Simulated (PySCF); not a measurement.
Gas-phase reaction: HgF2 + H2 ⇌ Hg + 2 HF

Computed with PySCF and rigid-rotor harmonic-oscillator thermochemistry at 1 bar. † marks an energy on the PBE0/def2-TZVP geometry and frequencies. CCSD(T) freezes the core. All species are closed-shell singlets. Hg: scalar-relativistic def2 core potential, no spin-orbit coupling. CCSD(T) isn't extrapolated to the basis-set limit. Warning, large T1 diagnostic: HgF2 (CCSD(T)/def2-SVP†).

M06-2X/def2-TZVP† gives ΔH°(298 K) = -179 kJ.

**Question.** What do BLYP/def2-TZVP†, CCSD(T)/def2-SVP†, r2SCAN/def2-TZVP† give?

**Answer.** BLYP/def2-TZVP†: -155 kJ; CCSD(T)/def2-SVP†: -211 kJ; r2SCAN/def2-TZVP†: -135 kJ. For scale, ΔH°(298 K) is -179 kJ at this level, -146 kJ at ωB97M-V/def2-TZVP†, and runs from -242 to -132 kJ over the 17 levels computed.
